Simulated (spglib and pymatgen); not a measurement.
Given:

```yaml
crystal:
  lattice:
    - [1.64499, 0.94973, 5.37262]
    - [-1.64499, 0.94973, 5.37262]
    - [0.00000, -1.89947, 5.37262]
  atoms:
    - { symbol: Zr, position: [0.74907, 0.74907, 0.74907] }
    - { symbol: Zr, position: [0.25093, 0.25093, 0.25093] }
    - { symbol: C, position: [0.00000, 0.00000, 0.00000] }
    - { symbol: N, position: [0.50000, 0.50000, 0.50000] }
```

Question: What is the symmetry of this crystal? Give space group, standard cell and sites.

Answer: Trigonal, point group -3m, Pearson symbol hR4; the primitive cell holds 4 atoms. Sites, in one of the equivalent choices of origin:

Space group R-3m, hexagonal axes (No. 166); a = 3.290 Å, b = 3.290 Å, c = 16.118 Å, α = 90.00°, β = 90.00°, γ = 120.00°

| atom | site | symmetry | x | y | z |
|---|---|---|---|---|---|
| Zr | 6c | 3m | 0.0000 | 0.0000 | 0.2509 |
| C | 3a | -3m | 0.0000 | 0.0000 | 0.0000 |
| N | 3b | -3m | 0.0000 | 0.0000 | 0.5000 |

Structure: Materials Project mp-1215592, relaxed with DFT. By spglib and pymatgen, symprec 0.01 Å.
